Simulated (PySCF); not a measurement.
Gas-phase reaction: AlCH3 + 3 C2H4 = AlH(CH3)2 + C5H8 (cyclic)

Computed with PySCF and rigid-rotor harmonic-oscillator thermochemistry at 1 bar. † marks an energy on the PBE0/def2-TZVP geometry and frequencies; other levels use their own. CCSD(T) freezes the core. 6-31G* has spherical d functions here. All species are closed-shell singlets. B3LYP is the form with VWN-RPA correlation. AlCH3, AlH(CH3)2: computed as isolated molecules; such fragments, hydroxides, amides, oligomers or adducts are transient or little studied in the gas. CCSD(T) isn't extrapolated to the basis-set limit.

CCSD(T)/def2-SVP† gives ΔH°(298 K) = -295 kJ.

Question: What do PBE0/def2-TZVP, B3LYP/6-31G*, ωB97M-V/def2-TZVP† give?

Answer: PBE0/def2-TZVP: -331 kJ; B3LYP/6-31G*: -289 kJ; ωB97M-V/def2-TZVP†: -309 kJ. For scale, ΔH°(298 K) is -295 kJ at this level, -309 kJ at ωB97M-V/def2-TZVP†, and runs from -404 to -217 kJ over the 17 levels computed.
